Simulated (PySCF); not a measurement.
C3H8B3O3 (SMILES [CH2]B1OB(C)OB(C)O1), doublet, geometry from GFN2-xTB; DF-CAMB3LYP/6-31G* run with PySCF.

The PySCF input:
```python
from pyscf import gto, scf, dft

mol = gto.Mole()
mol.atom = '''
    C    -0.261007    2.933946    0.245819
    B    -0.126113    1.421067    0.118059
    O    -1.236418    0.632790   -0.084690
    B    -1.123696   -0.721225   -0.201646
    C    -2.413224   -1.617526   -0.440657
    O     0.116179   -1.293138   -0.113009
    B     1.237657   -0.534909    0.090282
    C     2.664624   -1.222527    0.208577
    O     1.108716    0.817483    0.203301
    H    -1.211081    3.434107    0.183200
    H     0.587137    3.575838    0.405034
    H    -2.880369   -1.370894   -1.390886
    H    -2.175211   -2.676126   -0.446199
    H    -3.159246   -1.437553    0.328858
    H     3.445096   -0.599204   -0.217203
    H     2.918142   -1.378994    1.254849
    H     2.686115   -2.192274   -0.278377
'''
mol.basis = '6-31g*'
mol.charge = 0
mol.spin = 1
mol.verbose = 4
mol.build()

mf = dft.UKS(mol)
mf.xc = 'camb3lyp'
mf = mf.density_fit(auxbasis='def2-universal-jkfit')
mf.kernel()
mf.analyze()
```

What the program printed (banner, timings and long lists left out):

```
PySCF version 2.14.0

[INPUT] verbose = 4
[INPUT] num. atoms = 17
[INPUT] num. electrons = 65
[INPUT] charge = 0
[INPUT] spin (= nelec alpha-beta = 2S) = 1
[INPUT] symmetry False subgroup None
[INPUT] Mole.unit = angstrom
[INPUT] Symbol           X                Y                Z      unit          X                Y                Z       unit  Magmom
[...]
nuclear repulsion = 404.364798474342
number of shells = 70
number of NR pGTOs = 275
number of NR cGTOs = 142
basis = 6-31g*
ecp = {}

******** <class 'pyscf.df.df_jk.DFUKS'> ********
method = DFUKS
initial guess = minao
damping factor = 0
level_shift factor = 0
DIIS = <class 'pyscf.scf.diis.CDIIS'>
diis_start_cycle = 1
diis_space = 8
diis_damp = 0
SCF conv_tol = 1e-09
SCF conv_tol_grad = None
SCF max_cycles = 50
direct_scf = False
number electrons alpha = 33  beta = 32
XC library pyscf.dft.libxc version 7.1.2
    S. Lehtola, C. Steigemann, M. J. T. Oliveira, and M. A. L. Marques,  SoftwareX 7, 1–5 (2018)
XC functionals = camb3lyp
    T. Yanai, D. P. Tew, and N. C. Handy,  Chem. Phys. Lett. 393, 51 (2004)
radial grids:
    Treutler-Ahlrichs [JCP 102, 346 (1995); DOI:10.1063/1.469408] (M4) radial grids

becke partition: Becke, JCP 88, 2547 (1988); DOI:10.1063/1.454033
pruning grids: <function nwchem_prune>
grids dens level: 3
symmetrized grids: False
atomic radii adjust function: <function treutler_atomic_radii_adjust>
small_rho_cutoff = 0
Set gradient conv threshold to 3.16228e-05
tot grids = 205208
******** <class 'pyscf.df.df.DF'> ********
auxbasis = def2-universal-jkfit
Create RSH-DF object <pyscf.df.df.DF object> for omega=0.33
******** <class 'pyscf.df.df.DF'> ********
auxbasis = auxmol.basis = def2-universal-jkfit
init E= -420.817126397873

cycle= 1 E= -419.232161376197  delta_E= 1.58  |g|= 0.733  |ddm|= 2.78
cycle= 2 E= -419.19834751264  delta_E= 0.0338  |g|= 0.833  |ddm|= 1.06
cycle= 3 E= -419.443095581084  delta_E= -0.245  |g|= 0.0498  |ddm|= 0.57
cycle= 4 E= -419.444160218067  delta_E= -0.00106  |g|= 0.0248  |ddm|= 0.0565
cycle= 5 E= -419.444488270356  delta_E= -0.000328  |g|= 0.00342  |ddm|= 0.0235
cycle= 6 E= -419.444498436863  delta_E= -1.02e-05  |g|= 0.00195  |ddm|= 0.00528
cycle= 7 E= -419.444501058501  delta_E= -2.62e-06  |g|= 0.0011  |ddm|= 0.00275
cycle= 8 E= -419.444501873451  delta_E= -8.15e-07  |g|= 0.000248  |ddm|= 0.00152
cycle= 9 E= -419.444501928812  delta_E= -5.54e-08  |g|= 9.47e-05  |ddm|= 0.000491
cycle= 10 E= -419.444501935376  delta_E= -6.56e-09  |g|= 1.61e-05  |ddm|= 0.000135
cycle= 11 E= -419.444501935787  delta_E= -4.11e-10  |g|= 5.99e-06  |ddm|= 4.3e-05
Extra cycle  E= -419.444501935819  delta_E= -3.26e-11  |g|= 4.5e-06  |ddm|= 1.08e-05
converged SCF energy = -419.444501935819  <S^2> = 0.75273056  2S+1 = 2.0027287
**** SCF Summaries ****
Total Energy =                        -419.444501935819346
Nuclear Repulsion Energy =             404.364798474342194
One-electron Energy =                -1373.226280036310300
Two-electron Energy =                  549.416979626148759
Two-electron Coulomb Energy =          606.796579979151034
DFT Exchange-Correlation Energy =      -57.379600353002317
**** MO energy ****
                             alpha | beta                alpha | beta
[...]
To work with the spin densities directly, `use mulliken_meta_spin()` only printing them here.

 ** Mulliken spin pop alpha/beta on meta-lowdin orthogonal AOs **
 ** Mulliken Spin Density (per AO)  **
spin_pop of  0 C 1s       -0.00001
spin_pop of  0 C 2s        0.03495
spin_pop of  0 C 3s       -0.00061
spin_pop of  0 C 2px       0.03078
spin_pop of  0 C 2py       0.02090
spin_pop of  0 C 2pz       0.82988
spin_pop of  0 C 3px      -0.00014
spin_pop of  0 C 3py      -0.00011
spin_pop of  0 C 3pz       0.00357
spin_pop of  0 C 3dxy      0.00004
spin_pop of  0 C 3dyz      0.00001
spin_pop of  0 C 3dz^2    -0.00108
spin_pop of  0 C 3dxz     -0.00004
spin_pop of  0 C 3dx2-y2   -0.00001
spin_pop of  1 B 1s       -0.00000
spin_pop of  1 B 2s       -0.00475
spin_pop of  1 B 3s       -0.00035
spin_pop of  1 B 2px       0.00082
spin_pop of  1 B 2py      -0.00948
spin_pop of  1 B 2pz       0.07802
spin_pop of  1 B 3px      -0.00002
spin_pop of  1 B 3py      -0.00068
spin_pop of  1 B 3pz       0.00025
spin_pop of  1 B 3dxy     -0.00000
spin_pop of  1 B 3dyz      0.00096
spin_pop of  1 B 3dz^2    -0.00005
spin_pop of  1 B 3dxz     -0.00006
spin_pop of  1 B 3dx2-y2   -0.00006
spin_pop of  2 O 1s       -0.00000
spin_pop of  2 O 2s        0.00055
spin_pop of  2 O 3s       -0.00000
spin_pop of  2 O 2px       0.00045
spin_pop of  2 O 2py       0.00027
spin_pop of  2 O 2pz       0.02753
spin_pop of  2 O 3px      -0.00003
spin_pop of  2 O 3py       0.00004
spin_pop of  2 O 3pz       0.00022
spin_pop of  2 O 3dxy     -0.00000
spin_pop of  2 O 3dyz      0.00006
spin_pop of  2 O 3dz^2    -0.00002
spin_pop of  2 O 3dxz     -0.00000
spin_pop of  2 O 3dx2-y2    0.00000
spin_pop of  3 B 1s       -0.00000
spin_pop of  3 B 2s       -0.00026
spin_pop of  3 B 3s       -0.00001
spin_pop of  3 B 2px      -0.00009
spin_pop of  3 B 2py      -0.00064
spin_pop of  3 B 2pz       0.00119
spin_pop of  3 B 3px      -0.00001
spin_pop of  3 B 3py      -0.00003
spin_pop of  3 B 3pz       0.00005
spin_pop of  3 B 3dxy     -0.00000
spin_pop of  3 B 3dyz      0.00010
spin_pop of  3 B 3dz^2    -0.00000
spin_pop of  3 B 3dxz     -0.00000
spin_pop of  3 B 3dx2-y2    0.00000
spin_pop of  4 C 1s       -0.00000
spin_pop of  4 C 2s       -0.00002
spin_pop of  4 C 3s       -0.00000
spin_pop of  4 C 2px      -0.00005
spin_pop of  4 C 2py      -0.00002
spin_pop of  4 C 2pz       0.00012
spin_pop of  4 C 3px       0.00000
spin_pop of  4 C 3py      -0.00000
spin_pop of  4 C 3pz       0.00002
spin_pop of  4 C 3dxy     -0.00000
spin_pop of  4 C 3dyz      0.00000
spin_pop of  4 C 3dz^2     0.00000
spin_pop of  4 C 3dxz      0.00000
spin_pop of  4 C 3dx2-y2   -0.00000
spin_pop of  5 O 1s       -0.00000
spin_pop of  5 O 2s        0.00021
spin_pop of  5 O 3s       -0.00000
spin_pop of  5 O 2px       0.00027
spin_pop of  5 O 2py       0.00001
spin_pop of  5 O 2pz       0.00709
spin_pop of  5 O 3px       0.00000
spin_pop of  5 O 3py      -0.00001
spin_pop of  5 O 3pz       0.00010
spin_pop of  5 O 3dxy     -0.00000
spin_pop of  5 O 3dyz     -0.00000
spin_pop of  5 O 3dz^2    -0.00000
spin_pop of  5 O 3dxz     -0.00000
spin_pop of  5 O 3dx2-y2    0.00000
spin_pop of  6 B 1s       -0.00000
spin_pop of  6 B 2s       -0.00026
spin_pop of  6 B 3s       -0.00001
spin_pop of  6 B 2px      -0.00009
spin_pop of  6 B 2py      -0.00064
spin_pop of  6 B 2pz       0.00126
spin_pop of  6 B 3px      -0.00001
spin_pop of  6 B 3py      -0.00003
spin_pop of  6 B 3pz       0.00004
spin_pop of  6 B 3dxy     -0.00000
spin_pop of  6 B 3dyz      0.00010
spin_pop of  6 B 3dz^2    -0.00000
spin_pop of  6 B 3dxz     -0.00001
spin_pop of  6 B 3dx2-y2   -0.00000
spin_pop of  7 C 1s       -0.00000
spin_pop of  7 C 2s       -0.00003
spin_pop of  7 C 3s       -0.00000
spin_pop of  7 C 2px      -0.00005
spin_pop of  7 C 2py      -0.00001
spin_pop of  7 C 2pz       0.00006
spin_pop of  7 C 3px       0.00000
spin_pop of  7 C 3py       0.00000
spin_pop of  7 C 3pz       0.00001
spin_pop of  7 C 3dxy      0.00000
spin_pop of  7 C 3dyz      0.00000
spin_pop of  7 C 3dz^2     0.00000
spin_pop of  7 C 3dxz      0.00000
spin_pop of  7 C 3dx2-y2   -0.00000
spin_pop of  8 O 1s       -0.00000
spin_pop of  8 O 2s        0.00055
spin_pop of  8 O 3s       -0.00000
spin_pop of  8 O 2px       0.00046
spin_pop of  8 O 2py       0.00025
spin_pop of  8 O 2pz       0.02725
spin_pop of  8 O 3px      -0.00003
spin_pop of  8 O 3py       0.00004
spin_pop of  8 O 3pz       0.00022
spin_pop of  8 O 3dxy      0.00000
spin_pop of  8 O 3dyz      0.00008
spin_pop of  8 O 3dz^2    -0.00001
spin_pop of  8 O 3dxz     -0.00002
spin_pop of  8 O 3dx2-y2   -0.00000
spin_pop of  9 H 1s       -0.02469
spin_pop of  9 H 2s        0.00016
spin_pop of  10 H 1s       -0.02469
spin_pop of  10 H 2s        0.00016
spin_pop of  11 H 1s        0.00004
spin_pop of  11 H 2s        0.00000
spin_pop of  12 H 1s       -0.00004
spin_pop of  12 H 2s       -0.00000
spin_pop of  13 H 1s        0.00003
spin_pop of  13 H 2s        0.00000
spin_pop of  14 H 1s        0.00000
spin_pop of  14 H 2s        0.00000
spin_pop of  15 H 1s        0.00009
spin_pop of  15 H 2s        0.00000
spin_pop of  16 H 1s       -0.00001
spin_pop of  16 H 2s       -0.00000
 ** Mulliken Spin Density (per atom)  **
spin density of  0 C =      0.91813
spin density of  1 B =      0.06460
spin density of  2 O =      0.02909
spin density of  3 B =      0.00028
spin density of  4 C =      0.00005
spin density of  5 O =      0.00766
spin density of  6 B =      0.00035
spin density of  7 C =     -0.00001
spin density of  8 O =      0.02878
spin density of  9 H =     -0.02452
spin density of  10 H =     -0.02452
spin density of  11 H =      0.00005
spin density of  12 H =     -0.00004
spin density of  13 H =      0.00003
spin density of  14 H =      0.00001
spin density of  15 H =      0.00009
spin density of  16 H =     -0.00001
 ** Mulliken pop alpha/beta on meta-lowdin orthogonal AOs **
 ** Mulliken pop       alpha | beta **
In total            33.00000 | 32.00000
 ** Mulliken atomic charges   ( Nelec_alpha | Nelec_beta ) **
charge of  0C =     -0.25647  (     3.58730      2.66917 )
charge of  1B =      0.40471  (     2.32994      2.26535 )
charge of  2O =     -0.38705  (     4.20807      4.17898 )
charge of  3B =      0.45579  (     2.27224      2.27197 )
charge of  4C =     -0.42939  (     3.21472      3.21467 )
charge of  5O =     -0.38697  (     4.19732      4.18966 )
charge of  6B =      0.45590  (     2.27223      2.27187 )
charge of  7C =     -0.42927  (     3.21463      3.21464 )
charge of  8O =     -0.38647  (     4.20762      4.17885 )
charge of  9H =      0.12466  (     0.42541      0.44993 )
charge of  10H =      0.12467  (     0.42540      0.44992 )
charge of  11H =      0.12076  (     0.43964      0.43960 )
charge of  12H =      0.11443  (     0.44276      0.44281 )
charge of  13H =      0.11973  (     0.44015      0.44012 )
charge of  14H =      0.11689  (     0.44156      0.44155 )
charge of  15H =      0.12224  (     0.43892      0.43884 )
charge of  16H =      0.11584  (     0.44208      0.44208 )
Dipole moment(X, Y, Z, Debye): -0.07823,  0.63288,  0.09555
```
